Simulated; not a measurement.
The pair A = PH3 (SMILES P) (first 4 atoms), B = CH4O (SMILES CO); geometry from B3LYP-D3(BJ)/def2-TZVP.
(charge 0, multiplicity 1):
```xyz
10

P     -0.421     0.099     0.323
H     -1.768     0.275    -0.075
H      0.044     1.262    -0.337
H     -0.101    -0.772    -0.746
C     -0.347     0.458     4.336
O      0.318    -0.613     3.692
H      0.068     1.434     4.056
H     -0.210     0.325     5.409
H     -1.424     0.465     4.127
H      0.200    -0.509     2.738
```

Correlated levels freeze the cores. MP2 and its Hartree–Fock in aug-cc-pV(T+d)Z are density fitted.

The values were computed with an electronic-structure code.

The counterpoise-corrected interaction energy is E(AB) − E(A in the pair's basis) − E(B in the pair's basis). Total energies (hartree):

```
level                              AB  A in the pair's basis  B in the pair's basis
-----------------------  ------------  ---------------------  ---------------------
HF/aug-cc-pV(D+d)Z       -457.5402197           -342.4778320           -115.0613862
MP2/aug-cc-pV(D+d)Z      -458.0463991           -342.6205293           -115.4220934
HF/aug-cc-pV(T+d)Z       -457.5835912           -342.4907217           -115.0917638
MP2/aug-cc-pV(T+d)Z      -458.1975406           -342.6640248           -115.5290413
CCSD(T)/aug-cc-pV(D+d)Z  -458.1146437           -342.6552942           -115.4559053
```

**Question.** Work out the counterpoise-corrected interaction energy at the basis-set limit: extrapolate the MP2 correlation part as X⁻³, take Hartree–Fock from the larger set, and add the CCSD(T) − MP2 difference of aug-cc-pV(D+d)Z.

**Answer.** 
1. Differences (1 hartree = 627.509 kcal/mol): HF/aug-cc-pV(D+d)Z -0.628; MP2/aug-cc-pV(D+d)Z -2.370; HF/aug-cc-pV(T+d)Z -0.694; MP2/aug-cc-pV(T+d)Z -2.808; CCSD(T)/aug-cc-pV(D+d)Z -2.161.
2. Correlation parts, MP2 less HF: -1.741 in aug-cc-pV(D+d)Z (X = 2), -2.114 in aug-cc-pV(T+d)Z (X = 3).
3. Limit (3³·(-2.114) − 2³·(-1.741))/(3³ − 2³) = -2.271; with HF/aug-cc-pV(T+d)Z it gives -2.965.
4. CCSD(T) less MP2 in aug-cc-pV(D+d)Z: 0.208.
Result: -2.76 kcal/mol, against -2.37 at MP2/aug-cc-pV(D+d)Z. It is an estimate of this method's limit, not of the exact value.
